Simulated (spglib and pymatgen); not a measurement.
## Cs₂TaHgF₆ structure problem

The cell below is in an arbitrary setting: basis, origin, orientation and order of atoms are not standard.

```cif
data_Cs2F6HgTa
_chemical_formula_sum 'Cs2 F6 Hg1 Ta1'
_space_group_name_H-M_alt 'P 1'
_space_group_IT_number 1
_cell_length_a 7.12063
_cell_length_b 12.33328
_cell_length_c 7.12062
_cell_angle_alpha 73.221
_cell_angle_beta 120.000
_cell_angle_gamma 150.000
loop_
_space_group_symop_operation_xyz
  'x, y, z'
loop_
_atom_site_label
_atom_site_type_symbol
_atom_site_fract_x
_atom_site_fract_y
_atom_site_fract_z
_atom_site_occupancy
Cs1 Cs 0.01700 0.90681 0.90772 1
Cs2 Cs 0.51700 0.40681 0.40772 1
F1 F 0.46554 0.85535 0.95918 1
F2 F 0.67138 0.45827 0.95918 1
F3 F 0.06846 0.45827 0.95918 1
F4 F 0.46554 0.85535 0.35626 1
F5 F 0.86262 0.85535 0.35626 1
F6 F 0.06846 0.45827 0.35626 1
Hg1 Hg 0.76700 0.15681 0.65772 1
Ta1 Ta 0.26700 0.65681 0.15772 1
```

Reduce this cell to its standard setting and name the space group.

Cubic, point group m-3m, Pearson symbol cF40; the primitive cell holds 10 atoms. Sites, in one of the equivalent choices of origin:

Space group Fm-3m (No. 225); a = b = c = 10.070 Å, α = β = γ = 90.00°

```csv
atom,site,symmetry,x,y,z
Cs,8c,-43m,0.2500,0.2500,0.2500
Ta,4a,m-3m,0.0000,0.0000,0.0000
Hg,4b,m-3m,0.5000,0.5000,0.5000
F,24e,4m.m,0.0000,0.0000,0.1985
```

The structure is the DFT-relaxed one (GGA, GGA+U or r2SCAN) of Materials Project entry mp-1112610. By spglib and pymatgen, symprec 0.01 Å.
